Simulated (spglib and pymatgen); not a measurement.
```cif
data_Cu3La2Ni
_chemical_formula_sum 'La2 Cu3 Ni1'
_space_group_name_H-M_alt 'Pmm2'
_space_group_IT_number 25
_space_group_name_Hall 'P 2 -2'
_cell_length_a 3.86769
_cell_length_b 4.27753
_cell_length_c 7.30738
_cell_angle_alpha 90.000
_cell_angle_beta 90.000
_cell_angle_gamma 90.000
loop_
_atom_site_label
_atom_site_type_symbol
_atom_site_symmetry_multiplicity
_atom_site_Wyckoff_symbol
_atom_site_fract_x
_atom_site_fract_y
_atom_site_fract_z
_atom_site_occupancy
La1 La 1 b 0.00000 0.50000 0.01096 1
La2 La 1 a 0.00000 0.00000 0.49213 1
Cu1 Cu 1 c 0.50000 0.00000 0.83332 1
Cu2 Cu 1 c 0.50000 0.00000 0.16962 1
Cu3 Cu 1 d 0.50000 0.50000 0.66381 1
Ni1 Ni 1 d 0.50000 0.50000 0.33016 1
```

**Question.** List the strongest reflections for neutron radiation (λ = 1.5401 Å).

**Answer.** Simulated powder pattern, neutron, λ = 1.5401 Å (kinematic, ideal powder, no thermal factors, coherent scattering alone; the 30 strongest lines at most, above 1 %, up to 2θ = 90°):

```tsv
2θ (°)	d (Å)	I/Imax (%)	hkl
12.10	7.307	2.3	(001)
22.97	3.868	14	(100)
33.52	2.670	100	(111)
33.71	2.656	51	(102)
42.21	2.139	38	(020)
42.67	2.117	73	(013)
46.93	1.934	31	(200)
48.59	1.872	6.8	(120)
49.00	1.857	14	(113)
54.56	1.680	1.0	(014)
55.07	1.666	43	(122)
55.57	1.652	19	(104)
64.94	1.434	37	(220)
65.28	1.428	73	(213)
71.63	1.316	29	(131)
72.18	1.307	27	(124)
72.50	1.302	29	(115)
73.35	1.289	1.8	(300)
74.77	1.268	1.3	(214)
77.48	1.231	29	(033)
78.44	1.218	14	(006)
78.50	1.217	26	(311)
78.60	1.216	13	(302)
82.10	1.173	6.6	(133)
83.04	1.162	3.6	(106)
86.77	1.121	1.8	(116)
88.44	1.104	3.0	(320)
88.75	1.101	6.2	(313)
```

Structure: Materials Project mp-1223291, relaxed with DFT. Analysis: spglib and pymatgen, 0.01 Å.
